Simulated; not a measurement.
## Unnamed-code run on NaCl (Fm-3m, 2 atoms in the cell): self-consistent single point

Method: HSE06, default PAW files made with PBE (plane waves; the unnamed code).

Input:

Input for the unnamed code:
```yaml
crystal:
  lattice:
    - [0.000000, 2.794065, 2.794065]
    - [2.794065, 0.000000, 2.794065]
    - [2.794065, 2.794065, 0.000000]
  atoms:
    - { symbol: Na, position: [0.000000, 0.000000, 0.000000] }
    - { symbol: Cl, position: [0.500000, 0.500000, 0.500000] }
basis:
  ecutwfc: 420.0
kpoints:
  mp_grid: { grid: [7, 7, 7] }
hamiltonian:
  xc: hse06
  pseudopotentials: { kind: paw }
scf:
  occupations: { method: fixed }
output:
  forces: true
  eigenvalues: true
  stress: true
```

Log, with long lists cut:

```
WARN output.stress: scf.convergence.dr2_threshold = 1e-7 eV (the SCF's general default) is looser than the 2e-10 eV advised for a printed stress (1e-10 eV for …
WARN output.stress: scf.exx.energy_threshold = 1e-6 eV is looser than the 2e-8 eV advised for a stress under a hybrid functional (1e-8 eV for each atom of the …
WARN dft: RAYON_NUM_THREADS=1 ignored (pool sized by the plan → 1); use --threads N
Pseudopotentials: kind: paw
Pseudopotential: Na, paw, valence charge 9
Pseudopotential: Cl, paw, valence charge 7
davidson cushion auto → on  (no smearing: the cushion is to keep the highest requested band from converging to the state above it …
Crystal: 2 atoms, lattice volume = 43.625 Å³
Basis set: ecut = 420 eV, 869 PW (Γ), exchange–correlation on 54×54×54 points (8 copies of the dense FFT grid, shifted against one another)
Bands: 12, of which v1, the nominal top of the filled ones, is band 8 counted from 1 (7 counted from 0)
Symmetry: 48 space group operations
Space group: Fm-3m (ITA 225), of the structure as read, at distance tolerance 3.5e-5 Å
k-points: 20 of 343
PAW frozen core: Na, regenerated for the run's functional, and the local potential with it
PAW frozen core: Cl, regenerated for the run's functional, and the local potential with it
Initial density: superposition of atomic densities (neutral atoms: chi_scale 0, normalization atom), corrected by the library's trained network
Initial wavefunctions: pseudopotential atomic-orbital guess
Eigensolver: davidson
Functional: x = pbe(κ = 0.804, μ = 0.2195149727645171), c = pbe(β = 0.06672455060314922), warm-up for x = pbe(κ = 0.804, μ = 0.2195149727645171) + 0.25 (exact − pbe) at short range (hse, ω = 0.20786987370883472 Å⁻¹), c = pbe(β = [...]
   [... inner SCF lines left out ...]
SCF 1 stopped early in 2 iterations: F = -2569.541599 eV  dr2 = 1.49e-6
Functional: x = pbe(κ = 0.804, μ = 0.2195149727645171) + 0.25 (exact − pbe) at short range (hse, ω = 0.20786987370883472 Å⁻¹), c = pbe(β = 0.06672455060314922); HSE06 as pw.x's `hse` composes it (authors' and Libxc's form: `xc: wpbeh`)
Exchange kernel: α = 0.2500, screened, ω = 0.2079 Å⁻¹, Wigner–Seitz truncation, v(0) = 1046.9042 eV·Å³, q-mesh 7×7×7, nearest image of the exchange supercell L = 27.66 Å, pair-density grid 15×15×15, without the augmentation charges, whose exchange [...]
SCF 2 stopped early in 5 iterations: F = -2570.494203 eV  dr2 = 8.65e-7
hybrid outer 1: dexx = +1.776e-3 eV, tail = 7.85e-6 eV
Exchange kernel: α = 0.2500, screened, ω = 0.2079 Å⁻¹, Wigner–Seitz truncation, v(0) = 1046.9042 eV·Å³, q-mesh 7×7×7, nearest image of the exchange supercell L = 27.66 Å, pair-density grid 15×15×15, without the augmentation charges, whose exchange [...]
SCF 3 converged in 3 iterations: F = -2570.494150 eV  dr2 = 7.00e-9
hybrid outer 2: dexx = +6.416e-8 eV, tail = 1.55e-8 eV, Δε = 2.67e-3 eV (about 1.79e-4 eV left of the loop's levels)
hybrid SCF converged: 2 outer / 8 inner (+2 warm-up), last move |dexx| = 6.42e-8 eV, tail = 1.55e-8 eV
Stability not checked (fock_operator)
Free energy (F): -2570.494150 eV
Frozen-core exchange: fock
Harris-Foulkes:  -2570.494150 eV  (|F-HF|=6.63e-10)
Internal energy: -2570.494150 eV  (E = F + TS)
E sigma→0 (E₀):  -2570.494150 eV
Fermi energy:    0.325222 eV
--- Per-component energies (eV) ---
  E_band       = -269.105718
  E_kinetic    = 283.681046
  E_local      = -1517.917838  (includes V_loc(G=0)·N_el)
  E_nonlocal   = 143.672662
  E_hartree    = 535.716592
  E_xc         = -118.325435
  E_vxc        = -138.436997  (∫ρ·V_xc dr)
  E_exx        = -58.457100  (= α·E_x^exact, valence–valence)
  E_paw        = -893.875897  (= ΣΔE_a)
  E_vpaw       = 5.376936  (= ΣTr[D̂ρ^β])
  E_aug_tail   = 0.000072  (compensation charges beyond the density's cutoff)
  E_ewald      = -944.843191
  E_core_change = -0.145062  (= ΣΔE_core)
  E_smearing   = -0.000000  (= −TS)
  E_closure    = 0.000000  (closes the sum)
  Σ components = -2570.494150   (vs F -2570.494150, Δ=0.00e0)
--- Forces (eV/Å), atoms counted from 1 ---
  atom   1  Na     0.00000000    -0.00000000     0.00000000
  atom   2  Cl     0.00000000     0.00000000     0.00000000
  max |Σ_I F_I| component: 1.05e-29 eV/Å
--- Stress (GPa, compression-positive) ---
        0.945787       0.000000      -0.000000
       -0.000000       0.945787      -0.000000
        0.000000       0.000000       0.945787
  P = ⅓ Tr σ = 0.9458 GPa (9.458 kbar)
  The stress holds the Pulay correction. Without it, at fixed plane waves, as pw.x and ABINIT print it: P = 0.9435 GPa
--- Band table (eV; the first three rows and the last of 20) ---
  k-point 0: bands = ["-52.2692", "-22.4360", "-22.4360", "-22.4360", "-13.5868", "0.3252", "0.3252", "0.3252", "6.9240", "12.9095", "12.9095", "12.9095"]
  k-point 1: bands = ["-52.2691", "-22.4421", "-22.4363", "-22.4363", "-13.5167", "-0.1718", "0.2657", "0.2657", "7.5743", "12.2428", "13.1654", "13.1654"]
  k-point 2: bands = ["-52.2687", "-22.4556", "-22.4370", "-22.4370", "-13.3532", "-1.0929", "0.1368", "0.1368", "8.6538", "11.8757", "13.1846", "13.1846"]
  k-point 19: bands = ["-52.2680", "-22.4527", "-22.4519", "-22.4438", "-13.1242", "-1.0870", "-1.0074", "-0.3633", "10.6437", "11.1518", "11.9225", "13.7643"]
```

The run converged, with 10 iterations in all over 3 SCF loops.

The starting cell comes from a database of computed structures (which also holds hypothetical and non-ambient phases and stackings), without a prior relaxation at this level. The unnamed code's pressure includes its estimate of the finite-basis (Pulay) stress.

Cost on one core of a shared machine: roughly 40 s.
